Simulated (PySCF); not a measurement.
Gas-phase reaction: 2 HfCl4 + O3 + H2O ⇌ 2 HfCl3OH + 2 ClO

Energies from PySCF, thermal terms from the rigid-rotor harmonic-oscillator model, ideal gas at 1 bar. † marks an energy on the PBE0/def2-TZVP geometry and frequencies; other levels use their own. Open shells (unrestricted): ClO (multiplicity 2); the rest are closed-shell singlets. Spin-orbit splitting is ignored; it lowers the true energy and changes the entropy of ClO. B3LYP is the form with VWN-RPA correlation. Hf: scalar-relativistic def2 core potential, no spin-orbit coupling. HfCl3OH: computed as isolated molecules; such fragments, hydroxides, amides, oligomers or adducts are transient or little studied in the gas. Strong static correlation: O3.

```json
[
 {"level": "B3LYP/def2-TZVP†", "ΔH°(298 K), kJ": "-25"},
 {"level": "BLYP/def2-TZVP†", "ΔH°(298 K), kJ": "8"},
 {"level": "M06-2X/def2-TZVP†", "ΔH°(298 K), kJ": "…"},
 {"level": "PBE/def2-SVP", "ΔH°(298 K), kJ": "…"},
 {"level": "PBE0/def2-QZVP†", "ΔH°(298 K), kJ": "-13"},
 {"level": "PBE0/def2-SVP†", "ΔH°(298 K), kJ": "33"},
 {"level": "PBE0/def2-TZVP", "ΔH°(298 K), kJ": "-8"},
 {"level": "r2SCAN/def2-TZVP†", "ΔH°(298 K), kJ": "…"},
 {"level": "LDA/def2-TZVP†", "ΔH°(298 K), kJ": "…"}
]
```

**Question.** Some entries are withheld; supply them.

**Answer.** 
- M06-2X/def2-TZVP†, ΔH°(298 K), kJ: -34
- PBE/def2-SVP, ΔH°(298 K), kJ: 84
- r2SCAN/def2-TZVP†, ΔH°(298 K), kJ: 7
- LDA/def2-TZVP†, ΔH°(298 K), kJ: 61
